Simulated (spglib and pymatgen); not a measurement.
Space group R-3m, hexagonal axes (No. 166); a = b = 2.796 Å, c = 34.133 Å, α = β = 90.00°, γ = 120.00°

| atom | site | symmetry | x | y | z |
|---|---|---|---|---|---|
| Os | 3a | -3m | 0.0000 | 0.0000 | 0.0000 |
| Pt | 6c | 3m | 0.0000 | 0.0000 | 0.3971 |
| Pt | 6c | 3m | 0.0000 | 0.0000 | 0.2010 |

### Question
List all atoms of the conventional cell.

### Answer
15 atoms, in fractional coordinates:

| atom | x | y | z |
|---|---|---|---|
| Os | 0.0000 | 0.0000 | 0.0000 |
| Os | 0.3333 | 0.6667 | 0.6667 |
| Os | 0.6667 | 0.3333 | 0.3333 |
| Pt | 0.0000 | 0.0000 | 0.3971 |
| Pt | 0.0000 | 0.0000 | 0.6029 |
| Pt | 0.3333 | 0.6667 | 0.0638 |
| Pt | 0.3333 | 0.6667 | 0.2696 |
| Pt | 0.6667 | 0.3333 | 0.7304 |
| Pt | 0.6667 | 0.3333 | 0.9362 |
| Pt | 0.0000 | 0.0000 | 0.2010 |
| Pt | 0.0000 | 0.0000 | 0.7990 |
| Pt | 0.3333 | 0.6667 | 0.4657 |
| Pt | 0.3333 | 0.6667 | 0.8677 |
| Pt | 0.6667 | 0.3333 | 0.1323 |
| Pt | 0.6667 | 0.3333 | 0.5343 |

Coordinates from mp-1220039 of the Materials Project (computed, not measured). By spglib and pymatgen, symprec 0.01 Å.
